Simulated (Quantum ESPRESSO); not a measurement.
Field gradients of CsRb2LuCl6 from the PAW reconstruction of the field gradient on a scalar-relativistic PBE ground state (a modified build of Quantum ESPRESSO, JTH datasets), 25 Ha, k-mesh 4×4×4 through Γ:

```
CsLuRb2Cl6
1.0
    0.00000     5.83917     5.83917
    5.83917     0.00000     5.83917
    5.83917     5.83917     0.00000
Cs Rb Lu Cl
1 2 1 6
Direct
  0.50000   0.50000   0.50000
  0.75000   0.75000   0.75000
  0.25000   0.25000   0.25000
  0.00000   0.00000   0.00000
  0.77892   0.22108   0.22108
  0.22108   0.77892   0.77892
  0.22108   0.77892   0.22108
  0.77892   0.22108   0.77892
  0.22108   0.22108   0.77892
  0.77892   0.77892   0.22108
```
The cell comes from the Materials Project (a computed structure). It is CsRb2LuCl6 in Fm-3m; whether this form has been observed was not checked. Stability against distortions was not tested. Forces on the atoms reach 0.24 eV/Å at this level. The run has no spin polarisation.

Vzz is the sum of three terms, each taken along its main axis: the smooth valence density, the ions (nucleus and frozen core) with the augmentation charges of all other spheres, and the all-electron minus smooth density in the atom's own sphere. The split hangs on the datasets.  Cores are frozen. Against all-electron runs on small test molecules, this scheme's |Vzz| missed by −3 to −9 % on Cl.

```csv
site,smooth valence density,ions and other spheres,own sphere,Vzz (a.u.)
"Cl (atoms 5, 6, 7, 8, 9, 10)",-0.238,0.257,[?],[?]
```

Question: What belongs in the gaps?

Answer: 
- Cl (atoms 5, 6, 7, 8, 9, 10), own sphere: 0.321
- Cl (atoms 5, 6, 7, 8, 9, 10), Vzz (a.u.): 0.340
